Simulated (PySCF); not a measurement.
Gas-phase reaction: 3 H2BNH2 → 3 BH3 + NH3 + 2 N

Energies from PySCF, thermal terms from the rigid-rotor harmonic-oscillator model, ideal gas at 1 bar. † marks an energy on the PBE0/def2-TZVP geometry and frequencies; other levels use their own. MP2 freezes the core. 6-31G* has spherical d functions here. Open shells (unrestricted): N (multiplicity 4); the rest are closed-shell singlets. B3LYP is the form with VWN-RPA correlation. H2BNH2: computed as isolated molecules; such fragments, hydroxides, amides, oligomers or adducts are transient or little studied in the gas. MP2 isn't extrapolated to the basis-set limit.

| level | ΔH°(298 K), kJ |
|---|---|
| B3LYP/6-31G* | [?] |
| BLYP/def2-TZVP† | 1486 |
| MP2/def2-TZVPP† | [?] |
| PBE/def2-TZVP† | [?] |
| PBE0/def2-QZVP† | 1494 |
| PBE0/def2-SVP† | 1528 |
| ωB97M-V/def2-TZVP† | 1477 |

**Question.** What belongs in the gaps?

**Answer.** 
- B3LYP/6-31G*, ΔH°(298 K), kJ: 1420
- MP2/def2-TZVPP†, ΔH°(298 K), kJ: 1450
- PBE/def2-TZVP†, ΔH°(298 K), kJ: 1564
